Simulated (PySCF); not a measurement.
Gas-phase reaction: InCl + 4 F ⇌ InF3 + ClF

Method: PySCF energies plus ideal-gas RRHO corrections (1 bar). † marks an energy on the PBE0/def2-TZVP geometry and frequencies. CCSD(T) freezes the core. Open shells (unrestricted): F (multiplicity 2, electronic degeneracy 6); the rest are closed-shell singlets. Spin-orbit splitting is ignored; it lowers the true energy and changes the entropy of F. B3LYP is the form with VWN-RPA correlation. In: scalar-relativistic def2 core potential, no spin-orbit coupling. CCSD(T) isn't extrapolated to the basis-set limit; its ΔH°(298 K) is -900.2 kJ in def2-SVP and -977.6 kJ in def2-TZVPP. The harmonic model lacks anharmonicity and excited electronic states, which grow with temperature; levels with a mode under 35 cm⁻¹ are left out.

ΔH° and ΔS° at 298 K: B3LYP/def2-TZVP† -982 kJ, -363 J/K; BLYP/def2-TZVP† -1045 kJ, -363 J/K; CCSD(T)/def2-TZVPP† -978 kJ, -363 J/K.

Question: With the heat capacities included, give log10 K (1 bar) at 500, 600, 800, 1000, 1600 K from B3LYP/def2-TZVP†, BLYP/def2-TZVP†, CCSD(T)/def2-TZVPP†.

Answer: 
```csv
T (K),B3LYP/def2-TZVP†,BLYP/def2-TZVP†,CCSD(T)/def2-TZVPP†
500,83.6,90.1,83.1
600,66.4,71.9,66.0
800,45.0,49.1,44.7
1000,32.1,35.4,31.8
1600,12.7,14.8,12.6
```
